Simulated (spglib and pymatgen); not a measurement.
```yaml
crystal:
  lattice:
    - [3.89147, 0.00000, 0.00000]
    - [0.00000, 3.89147, 0.00000]
    - [0.00000, 0.00000, 3.89147]
  atoms:
    - { symbol: Nd, position: [0.50000, 0.50000, 0.50000] }
    - { symbol: Mg, position: [0.00000, 0.00000, 0.00000] }
```

Question: Compute the reciprocal basis b1, b2, b3 (a_i·b_j = 2π δ_ij).

Answer: rows in 1/Å:
```
1.6146  0.0000  0.0000
0.0000  1.6146  0.0000
0.0000  0.0000  1.6146
```

Zone volume 4.209 Å⁻³.

Question: How many irreducible k-points remain of a Γ-centred 6×6×6 mesh, with time reversal?

Answer: 20 of 216.

The structure is the DFT-relaxed one (GGA, GGA+U or r2SCAN) of Materials Project entry mp-1327. Analysis: spglib and pymatgen, 0.01 Å.
